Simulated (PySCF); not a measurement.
Gas-phase reaction: WO2Cl2 + 2 HCl = WOCl4 + O + H2

Energies from PySCF (xtb for GFN2), thermal terms from the rigid-rotor harmonic-oscillator model, ideal gas at 1 bar. † marks an energy on the PBE0/def2-TZVP geometry and frequencies; other levels use their own. CCSD(T) freezes the core. Open shells (unrestricted): O (multiplicity 3); the rest are closed-shell singlets. GFN2 has no spin-polarisation term. Spin-orbit splitting is ignored; it lowers the true energy and changes the entropy of O. W: scalar-relativistic def2 core potential, no spin-orbit coupling. CCSD(T) isn't extrapolated to the basis-set limit. Warning, large T1 diagnostic: WO2Cl2, WOCl4 (CCSD(T)/def2-SVP†).

| level | ΔH°(298 K), kJ |
|---|---|
| CCSD(T)/def2-SVP† | ___ |
| GFN2-xTB | ___ |
| PBE0/def2-QZVP† | 453 |
| PBE0/def2-SVP† | 437 |
| PBE0/def2-TZVP | ___ |
| ωB97X-V/def2-TZVP† | 458 |

Question: Some entries are withheld; supply them.

Answer: 
- CCSD(T)/def2-SVP†, ΔH°(298 K), kJ: 445
- GFN2-xTB, ΔH°(298 K), kJ: 576
- PBE0/def2-TZVP, ΔH°(298 K), kJ: 445
